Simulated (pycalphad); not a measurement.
# Effect of Sn content in Al-Zn-Sn

CALPHAD calculation (pycalphad, COST 507 light-alloy database (1999)), 1 atm. The data set is of 1999 and partly superseded. Phase fractions are per mole of atoms.

```json
[
 {"alloy": "Al-0.47Zn-7.22Sn (at.%)", "liquidus (K)": "(withheld)", "first solid": "fcc", "solidus (K)": "499", "phases at 500 K": "(withheld)"},
 {"alloy": "Al-0.47Zn-14.44Sn (at.%)", "liquidus (K)": "877", "first solid": "fcc", "solidus (K)": "499", "phases at 500 K": "fcc 0.85, liquid 0.15"},
 {"alloy": "Al-0.47Zn-21.66Sn (at.%)", "liquidus (K)": "867", "first solid": "fcc", "solidus (K)": "498", "phases at 500 K": "fcc 0.78, liquid 0.22"},
 {"alloy": "Al-0.47Zn-28.88Sn (at.%)", "liquidus (K)": "862", "first solid": "fcc", "solidus (K)": "498", "phases at 500 K": "fcc 0.70, liquid 0.27, bct (Sn) 0.02"}
]
```

Question: Some entries are withheld; supply them.

Answer: 
- Al-0.47Zn-7.22Sn (at.%), liquidus (K): 896
- Al-0.47Zn-7.22Sn (at.%), phases at 500 K: fcc 0.93, liquid 0.07
